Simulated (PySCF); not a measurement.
Gas-phase reaction: GaH + N + 5 H ⇌ GaH₃.NH₃

Computed with PySCF and rigid-rotor harmonic-oscillator thermochemistry at 1 bar. † marks an energy on the PBE0/def2-TZVP geometry and frequencies. MP2 freezes the core. Open shells (unrestricted): N (multiplicity 4), H (multiplicity 2); the rest are closed-shell singlets. B3LYP is the form with VWN-RPA correlation. Ga: all electrons, no relativistic terms. Adducts (GaH₃.NH₃) have no counterpoise correction, and HF, PBE, BLYP, B3LYP and PBE0 lack dispersion. GaH, GaH₃.NH₃: computed as isolated molecules; such fragments, hydroxides, amides, oligomers or adducts are transient or little studied in the gas. MP2 isn't extrapolated to the basis-set limit.

MP2/def2-SVP† gives ΔH°(298 K) = -1652 kJ.

Q: What do r2SCAN/def2-TZVP†, B3LYP/def2-TZVP†, M06-2X/def2-TZVP† give?

A: r2SCAN/def2-TZVP†: -1759 kJ; B3LYP/def2-TZVP†: -1746 kJ; M06-2X/def2-TZVP†: -1745 kJ. For scale, ΔH°(298 K) is -1652 kJ at this level, -1764 kJ at ωB97M-V/def2-TZVP†, and runs from -2254 to -1198 kJ over the 20 levels computed.
